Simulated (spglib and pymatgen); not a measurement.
This cell was written in a non-standard basis with a shifted origin.

```cif
data_Fe4Li4O24Se8
_chemical_formula_sum 'Fe4 Li4 O24 Se8'
_space_group_name_H-M_alt 'P 1'
_space_group_IT_number 1
_cell_length_a 9.19980
_cell_length_b 9.19980
_cell_length_c 15.34219
_cell_angle_alpha 33.506
_cell_angle_beta 90.000
_cell_angle_gamma 72.258
loop_
_space_group_symop_operation_xyz
  'x, y, z'
loop_
_atom_site_label
_atom_site_type_symbol
_atom_site_fract_x
_atom_site_fract_y
_atom_site_fract_z
_atom_site_occupancy
Fe1 Fe 0.42196 0.19064 0.45923 1
Fe2 Fe 0.99684 0.11576 0.74667 1
Fe3 Fe 0.92196 0.19064 0.24667 1
Fe4 Fe 0.49684 0.11576 0.03411 1
Li1 Li 0.77399 0.83861 0.31126 1
Li2 Li 0.27399 0.83861 0.74667 1
Li3 Li 0.64481 0.46779 0.24667 1
Li4 Li 0.14481 0.46779 0.18208 1
O1 O 0.98289 0.87049 0.30868 1
O2 O 0.11809 0.25373 0.18466 1
O3 O 0.93591 0.91747 0.94388 1
O4 O 0.48289 0.87049 0.71737 1
O5 O 0.58703 0.85737 0.54039 1
O6 O 0.43591 0.91747 0.03519 1
O7 O 0.23907 0.11689 0.44652 1
O8 O 0.08703 0.85737 0.49878 1
O9 O 0.09601 0.27323 0.57649 1
O10 O 0.30071 0.57111 0.77597 1
O11 O 0.59601 0.27323 0.04682 1
O12 O 0.73907 0.11689 0.33313 1
O13 O 0.75101 0.52979 0.99456 1
O14 O 0.32279 0.54645 0.18988 1
O15 O 0.25101 0.52979 0.37219 1
O16 O 0.17973 0.67623 0.91685 1
O17 O 0.61809 0.25373 0.45815 1
O18 O 0.66779 0.11301 0.95295 1
O19 O 0.83177 0.11263 0.66276 1
O20 O 0.16779 0.11301 0.83058 1
O21 O 0.67973 0.67623 0.30346 1
O22 O 0.33177 0.11263 0.12115 1
O23 O 0.80071 0.57111 0.54946 1
O24 O 0.82279 0.54645 0.16021 1
Se1 Se 0.28839 0.75741 0.58473 1
Se2 Se 0.67907 0.50033 0.90861 1
Se3 Se 0.23973 0.93967 0.01793 1
Se4 Se 0.73973 0.93967 0.93894 1
Se5 Se 0.63041 0.41539 0.47541 1
Se6 Se 0.13041 0.41539 0.00574 1
Se7 Se 0.17907 0.50033 0.48760 1
Se8 Se 0.78839 0.75741 0.55440 1
```

Q: What is the symmetry of this crystal? Give space group, standard cell and sites.

A: Tetragonal, point group -42m, Pearson symbol tI80; the primitive cell holds 40 atoms. Sites, in one of the equivalent choices of origin:

Space group I-42d (No. 122); a = b = 10.849 Å, c = 10.157 Å, α = β = γ = 90.00°

```
atom  site  symmetry       x       y       z
----  ----  --------  ------  ------  ------
Li      8d       .2.  0.4354  0.2500  0.1250
Fe      8d       .2.  0.2500  0.2126  0.3750
Se     16e         1  0.2257  0.0547  0.0916
O      16e         1  0.2919  0.0715  0.2467
O      16e         1  0.3176  0.1589  0.0046
O      16e         1  0.0820  0.2096  0.2909
```

The structure is the DFT-relaxed one (GGA, GGA+U or r2SCAN) of Materials Project entry mp-558555. Analysis: spglib and pymatgen, 0.01 Å.
